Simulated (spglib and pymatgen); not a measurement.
## KNa4Cl5: a form to analyse

```yaml
crystal:
  lattice:
    - [2.01734, 1.16471, 16.66614]
    - [-2.01734, 1.16471, 16.66614]
    - [0.00000, -2.32943, 16.66614]
  atoms:
    - { symbol: K, position: [0.00000, 0.00000, 0.00000] }
    - { symbol: Na, position: [0.40455, 0.40455, 0.40455] }
    - { symbol: Na, position: [0.59545, 0.59545, 0.59545] }
    - { symbol: Na, position: [0.80133, 0.80133, 0.80133] }
    - { symbol: Na, position: [0.19867, 0.19867, 0.19867] }
    - { symbol: Cl, position: [0.29361, 0.29361, 0.29361] }
    - { symbol: Cl, position: [0.70639, 0.70639, 0.70639] }
    - { symbol: Cl, position: [0.50000, 0.50000, 0.50000] }
    - { symbol: Cl, position: [0.89707, 0.89707, 0.89707] }
    - { symbol: Cl, position: [0.10293, 0.10293, 0.10293] }
```

Give the reciprocal lattice vectors (with 2π) and the volume of the Brillouin zone.

rows in 1/Å:
```
 1.5573   0.8991   0.1257
-1.5573   0.8991   0.1257
 0.0000  -1.7982   0.1257
```

Zone volume 1.056 Å⁻³.

How many irreducible k-points remain of a Γ-centred 14×14×14 mesh, with time reversal?

288 of 2744.

Structure: Materials Project mp-1223387, relaxed with DFT. (spglib and pymatgen; tolerance 0.01 Å.)
